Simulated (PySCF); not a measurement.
Gas-phase reaction: 3 H₂BNH₂ + 2 B → borazine + B₂H₆

Energies from PySCF, thermal terms from the rigid-rotor harmonic-oscillator model, ideal gas at 1 bar. † marks an energy on the PBE0/def2-TZVP geometry and frequencies; other levels use their own. CCSD(T) freezes the core. 6-31G* has spherical d functions here. Open shells (unrestricted): B (multiplicity 2, electronic degeneracy 6); the rest are closed-shell singlets. Spin-orbit splitting is ignored; it lowers the true energy and changes the entropy of B. B3LYP is the form with VWN-RPA correlation. H₂BNH₂: computed as isolated molecules; such fragments, hydroxides, amides, oligomers or adducts are transient or little studied in the gas. CCSD(T) isn't extrapolated to the basis-set limit. The harmonic model lacks anharmonicity and excited electronic states, which grow with temperature; levels with a mode under 35 cm⁻¹ are left out.

```tsv
level	ΔE electronic, kJ	ΔH°(298 K), kJ	ΔS°(298 K), J/K	ΔG°(2500 K), kJ
B3LYP/def2-TZVP†	-1344	-1329	-472	-157
CCSD(T)/def2-SVP†	-1347	-1332	-472	-160
HF/6-31G*	-1185	-1169	-475	22
M06-2X/def2-TZVP†	-1407	-1392	-472	-221
PBE/def2-TZVP†	-1417	-1402	-472	-230
LDA/def2-TZVP†	-1614	-1599	-472	-427
ωB97X-V/def2-TZVP†	-1387	-1372	-472	-200
```
ΔH° is lowest at LDA/def2-TZVP† and highest at HF/6-31G*. No reference value is set beside these.
